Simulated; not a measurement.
Output of an unnamed-code run (abridged):

```
WARN dft: RAYON_NUM_THREADS=1 ignored (pool sized by the plan → 1); use --threads N
Pseudopotentials: kind: paw
Pseudopotential: Sb, paw, valence charge 15
Crystal: 2 atoms, lattice volume = 61.346 Å³
Basis set: ecut = 420 eV, 1219 PW (Γ), exchange–correlation on 64×64×64 points (8 copies of the dense FFT grid, shifted against one another)
Bands: 19, of which v1, the nominal top of the filled ones, is band 15 counted from 1 (14 counted from 0)
Symmetry: 12 space group operations
Space group: R-3m (ITA 166), of the structure as read, at distance tolerance 3.9e-5 Å
k-points: 85 of 729
PAW frozen core: Sb, regenerated for the run's functional, and the local potential with it
Initial density: superposition of atomic densities (chi_scale 0.1, normalization cell)
Initial wavefunctions: pseudopotential atomic-orbital guess
Eigensolver: davidson
Functional: x = pbesol(κ = 0.804, μ = 0.12345679012345678), c = pbesol(β = 0.046)
SCF iter   1: F=—  HF=-12816.339256 eV  |F-HF|=—  |Δ(HF+E_count)|=         —  Δρ=1.42e-2  dr2=9.52e-2  ethr=3.10e-3  ⟨swp⟩=6.1  Hψ=8643  notcnv=0
all-band conjugate gradients solve this SCF's bands
preconditioner: auto → Kerker (q_TF=auto, 2.422 Å⁻¹)
SCF iter   2: F=—  HF=-12816.331169 eV  |F-HF|=—  |Δ(HF+E_count)|=   8.09e-3  Δρ=9.20e-3  dr2=4.17e-2  ethr=3.17e-4  ⟨swp⟩=1.0  Hψ=2298  notcnv=0
SCF iter   3: F=—  HF=-12816.327041 eV  |F-HF|=—  |Δ(HF+E_count)|=   4.13e-3  Δρ=1.12e-3  dr2=1.05e-3  ethr=1.39e-4  ⟨swp⟩=2.0  Hψ=2889  notcnv=0
SCF iter   4: F=—  HF=-12816.327124 eV  |F-HF|=—  |Δ(HF+E_count)|=   8.31e-5  Δρ=6.90e-4  dr2=2.30e-4  ethr=3.51e-6  ⟨swp⟩=2.0  Hψ=2893  notcnv=0
SCF iter   5: F=—  HF=-12816.326952 eV  |F-HF|=—  |Δ(HF+E_count)|=   1.72e-4  Δρ=2.37e-4  dr2=5.43e-5  ethr=7.67e-7  ⟨swp⟩=2.0  Hψ=2890  notcnv=0
SCF iter   6: F=—  HF=-12816.326974 eV  |F-HF|=—  |Δ(HF+E_count)|=   2.18e-5  Δρ=4.99e-5  dr2=2.14e-6  ethr=1.81e-7  ⟨swp⟩=2.1  Hψ=2004  notcnv=0
SCF iter   7: F=-12816.326974 eV  HF=-12816.326974 eV  |F-HF|=4.33e-9  |Δ(HF+E_count)|=   3.66e-8  Δρ=9.12e-6  dr2=4.52e-8  ethr=3.33e-10  ⟨swp⟩=5.0  Hψ=8736  notcnv=0
SCF 1 converged in 7 iterations: F = -12816.326974 eV  dr2 = 4.52e-8
SCF converged after 7 iterations
Free energy (F): -12816.326974 eV
Harris-Foulkes:  -12816.326974 eV  (|F-HF|=4.33e-9)
Internal energy: -12816.314974 eV  (E = F + TS)
E sigma→0 (E₀):  -12816.320974 eV
Entropy (-TS):   -0.012000 eV (-6.000 meV/atom)
Fermi energy:    9.838606 eV
--- Per-component energies (eV) ---
  E_band       = -341.009788
  E_kinetic    = 325.267170
  E_local      = -3184.634177  (includes V_loc(G=0)·N_el)
  E_nonlocal   = 782.264191
  E_hartree    = 1315.454030
  E_xc         = -196.338187
  E_vxc        = -181.440789  (∫ρ·V_xc dr)
  E_paw        = -8934.730214  (= ΣΔE_a)
  E_vpaw       = -713.367313  (= ΣTr[D̂ρ^β])
  E_aug_tail   = 0.000266  (compensation charges beyond the density's cutoff)
  E_ewald      = -2924.261763
  E_core_change = 0.663710  (= ΣΔE_core)
  E_smearing   = -0.012000  (= −TS)
  E_closure    = -0.000000  (closes the sum)
  Σ components = -12816.326974   (vs F -12816.326974, Δ=0.00e0)
--- Forces (eV/Å), atoms counted from 1 ---
  atom   1  Sb    -0.14303682    -0.00000000    -0.04737311
  atom   2  Sb     0.14303682     0.00000000     0.04737311
  max |Σ_I F_I| component: 4.86e-17 eV/Å
--- Stress (GPa, compression-positive) ---
       -1.727991       0.000000      -0.147753
        0.000000      -1.281869      -0.000000
       -0.147753      -0.000000      -1.330804
  P = ⅓ Tr σ = -1.4469 GPa (-14.469 kbar)
  The stress holds the Pulay correction. Without it, at fixed plane waves, as pw.x and ABINIT print it: P = -1.4629 GPa
--- Band table (eV; the first three rows and the last of 85) ---
  k-point 0: bands = ["-19.4247", "-19.4247", "-19.3421", "-19.3421", "-19.3257", "-19.2405", "-19.2405", "-19.2354", "-19.1650", "-19.1650", "-2.6623", "4.9592", "7.8245", "8.2047", "8.2047", "12.1700", "12.6230", "12.6230", "14.9662"]
  k-point 1: bands = ["-19.4196", "-19.4180", "-19.3398", "-19.3385", "-19.3228", "-19.2434", "-19.2426", "-19.2381", "-19.1719", "-19.1704", "-2.5281", "4.4169", "7.8832", "8.1824", "8.3836", "12.0263", "12.2263", "12.2579", "14.5255"]
  k-point 2: bands = ["-19.4053", "-19.3986", "-19.3339", "-19.3284", "-19.3141", "-19.2517", "-19.2506", "-19.2445", "-19.1912", "-19.1852", "-2.1285", "3.2358", "7.9333", "8.1459", "8.7437", "11.3801", "11.4066", "11.4756", "14.6656"]
  k-point 84: bands = ["-19.3730", "-19.3729", "-19.3228", "-19.3211", "-19.3042", "-19.2567", "-19.2562", "-19.2546", "-19.2207", "-19.2203", "-0.9576", "0.9019", "7.2442", "8.2847", "9.1338", "10.5622", "10.8096", "12.2509", "16.3789"]
```

The structure:

```xyz
2
Lattice="3.9771 -2.1658 0.0000 3.9771 2.1658 0.0000 2.7977 0.0000 3.5610" Properties=species:S:1:pos:R:3 pbc="T T T"
Sb     2.5581     0.0000     0.8472
Sb     8.2414     0.0000     2.7295
```

**Question.** Reconstruct the input of this run.

**Answer.** Other spellings and defaults could give the same log, and not every line can be read from it. The input that was run (DFT, PBEsol, plane waves, PAW files made with PBE):

Input for the unnamed code:
```yaml
# Sb
crystal:
  lattice:
    - [3.977128, -2.165775, 0.000000]
    - [3.977128, 2.165775, 0.000000]
    - [2.797739, 0.000000, 3.561009]
  atoms:
    - { symbol: Sb, position_ang: [2.558050, 0.000000, 0.847214] }
    - { symbol: Sb, position_ang: [8.241404, 0.000000, 2.729513] }
basis:
  ecutwfc: 420.0
kpoints:
  mp_grid:
    grid: [9, 9, 9]
hamiltonian:
  xc: pbesol
  pseudopotentials:
    paw: { folder: ./paw }
    kind: paw
scf:
  occupations:
    method: fermi_dirac
    width: 0.1
output:
  forces: true
  eigenvalues: true
  stress: true
```

The starting cell has typed, rounded lattice constants, without a prior relaxation at this level. Its lattice was rescaled by up to half a per cent. One atom was moved a little off its site on purpose. Spin-orbit coupling is off. The unnamed code's pressure includes its estimate of the finite-basis (Pulay) stress.

The unnamed code is an electronic-structure program.
